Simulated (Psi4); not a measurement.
H2AlClS (SMILES [SH][AlH][Cl]), singlet, at a GFN2-xTB geometry (such geometries of metal compounds can be far from the true shape), atoms displaced at random by about 0.03 Å a coordinate; R2SCAN/def2-SVP, gradient (Psi4 1.11).

Input for Psi4:
```
memory 2 GB

molecule mol {
0 1
Al    0.397230    0.200195   -0.593954
Cl   -1.564111    0.450553   -0.728341
H     1.244008    0.442836   -1.729546
S     1.348044   -0.537313    1.264126
H     0.138859   -0.666000    1.912931
symmetry c1
no_reorient
no_com
}

set {
  basis def2-svp
  reference rks
}

gradient('r2scan')
print_variables()
```

It wrote (shortened):

```
gradient() will perform analytic gradient computation.

   => Loading Basis Set <=

    Name: DEF2-SVP
    Role: ORBITAL
    Keyword: BASIS

         ---------------------------------------------------------
                                   SCF
               by Justin Turney, Rob Parrish, Andy Simmonett
                          and Daniel G. A. Smith
                              RKS Reference
         ---------------------------------------------------------

  ==> Geometry <==

    Molecular point group: c1
    Full point group: C1

    Geometry (in Angstrom), charge = 0, multiplicity = 1:

       Center              X                  Y                   Z               Mass
    ------------   -----------------  -----------------  -----------------  -----------------
         AL           0.397230000000     0.200195000000    -0.593954000000    26.981538530000
         CL          -1.564111000000     0.450553000000    -0.728341000000    34.968852682000
         H            1.244008000000     0.442836000000    -1.729546000000     1.007825032230
         S            1.348044000000    -0.537313000000     1.264126000000    31.972071174400
         H            0.138859000000    -0.666000000000     1.912931000000     1.007825032230

  Running in c1 symmetry.

  Rotational constants: A =      0.61951  B =      0.07449  C =      0.06656 [cm^-1]
  Rotational constants: A =  18572.56857  B =   2233.11973  C =   1995.27605 [MHz]
  Nuclear repulsion =  170.060029777919851

  Charge       = 0
  Multiplicity = 1
  Electrons    = 48
  Nalpha       = 24
  Nbeta        = 24

  ==> Algorithm <==

  SCF Algorithm Type is DF.
  DIIS enabled.
  MOM disabled.
  Fractional occupation disabled.
  Guess Type is SAD.
  Energy threshold   = 1.00e-08
  Density threshold  = 1.00e-08
  Integral threshold = 1.00e-12

  ==> Primary Basis <==

  Basis Set: DEF2-SVP
    Blend: DEF2-SVP
    Number of shells: 30
    Number of basis functions: 64
    Number of Cartesian functions: 67
    Spherical Harmonics?: true
    Max angular momentum: 2

  ==> DFT Potential <==

   => LibXC <=

    Version 7.1.2
    S. Lehtola, C. Steigemann, M. J. T. Oliveira, and M. A. L. Marques,  SoftwareX 7, 1–5 (2018) (10.1016/j.softx.2017.11.002)

   => Composite Functional: R2SCAN <=

    r2SCAN Meta-GGA XC Functional  (0.1021/acs.jpclett.0c02405)
    J. W. Furness, A. D. Kaplan, J. Ning, J. P. Perdew, J. Sun  J. Phys. Chem. Lett.  11, 8208–8215, 2020

    Deriv               =              1
[...]
  @DF-RKS Final Energy: -1101.69385950200149
    Total Energy =                      -1101.6938595020014873
[...]
    Schwarz Cutoff:          1E-12
    Fitting Condition:       1E-10

   => Auxiliary Basis Set <=

  Basis Set: (DEF2-SVP AUX)
    Blend: DEF2-UNIVERSAL-JKFIT
    Number of shells: 126
    Number of basis functions: 420
    Number of Cartesian functions: 505
    Spherical Harmonics?: true
    Max angular momentum: 4

  ==> DFT Potential <==

   => LibXC <=

    Version 7.1.2
    S. Lehtola, C. Steigemann, M. J. T. Oliveira, and M. A. L. Marques,  SoftwareX 7, 1–5 (2018) (10.1016/j.softx.2017.11.002)

   => Composite Functional: R2SCAN <=

    r2SCAN Meta-GGA XC Functional  (0.1021/acs.jpclett.0c02405)
    J. W. Furness, A. D. Kaplan, J. Ning, J. P. Perdew, J. Sun  J. Phys. Chem. Lett.  11, 8208–8215, 2020

    Deriv               =              1
    GGA                 =           TRUE
    Meta                =           TRUE

    Exchange Hybrid     =          FALSE
    MP2 Hybrid          =          FALSE

   => Exchange Functionals <=

    1.0000   XC_MGGA_X_R2SCAN

   => Correlation Functionals <=

    1.0000   XC_MGGA_C_R2SCAN

   => LibXC Density Thresholds  <==

    XC_MGGA_C_R2SCAN:  1.00E-15
    XC_MGGA_X_R2SCAN:  1.00E-11

   => Molecular Quadrature <=

    Radial Scheme          =       TREUTLER
    Pruning Scheme         =           NONE
    Nuclear Scheme         =       TREUTLER

    Blocking Scheme        =         OCTREE
    BS radius alpha        =              1
    Pruning alpha          =              1
    Radial Points          =             75
    Spherical Points       =            302
    Total Points           =         108074
    Total Blocks           =            875
    Max Points             =            255
    Max Functions          =             62
    Weights Tolerance      =       1.00E-15

  -Total Gradient:
     Atom            X                  Y                   Z
    ------   -----------------  -----------------  -----------------
       1       -0.027264449469     0.018645930940    -0.046252906764
       2        0.052224036359    -0.006461368011     0.001555362749
       3       -0.029594972614    -0.009209413173     0.038824173170
       4        0.017125499927    -0.001854784945     0.000585099013
       5       -0.010949633806    -0.001022253213     0.004533255257

  Variable Map:
  ----------------------------------------------------------------------------
[...]
  Array Variable Map:
  ----------------------------------------------------------------------------
[...]
[...]
```
